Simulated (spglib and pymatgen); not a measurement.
BaTl2O4 in Pnma

Space group Pnma (No. 62); a = 10.3979 Å, b = 3.4890 Å, c = 12.0597 Å, α = 90.00°, β = 90.00°, γ = 90.00°

```tsv
atom	site	symmetry	x	y	z
Ba	4c	.m.	0.2454	0.7500	0.3490
Tl	4c	.m.	0.4216	0.2500	0.1080
Tl	4c	.m.	0.0742	0.7500	0.1083
O	4c	.m.	0.0208	0.2500	0.7191
O	4c	.m.	0.4232	0.2500	0.4251
O	4c	.m.	0.1191	0.2500	0.4835
O	4c	.m.	0.2076	0.2500	0.1639
```

The cell is strained by -2 % along [110]; perpendicular directions and fractional coordinates are kept.

Which space group has the crystal after this change?

Monoclinic, point group 2/m (order 4, from 8), Pearson symbol mP28. Geometry alone; nothing is said of energy. Sites in one of the equivalent settings:

Space group P2₁/c (No. 14); a = 3.482 Å, b = 12.060 Å, c = 10.211 Å, α = γ = 90.00°, β = 90.70°

```tsv
atom	site	symmetry	x	y	z
Ba	4e	1	0.2500	0.1511	0.2546
Tl	4e	1	0.7500	0.3920	0.0784
Tl	4e	1	0.2500	0.3917	0.4258
O	4e	1	0.2500	0.2809	0.0208
O	4e	1	0.7500	0.0749	0.0768
O	4e	1	0.2500	0.5165	0.1191
O	4e	1	0.2500	0.8361	0.2076
```

Coordinates from mp-754897 of the Materials Project (computed, not measured). By spglib and pymatgen, symprec 0.01 Å.
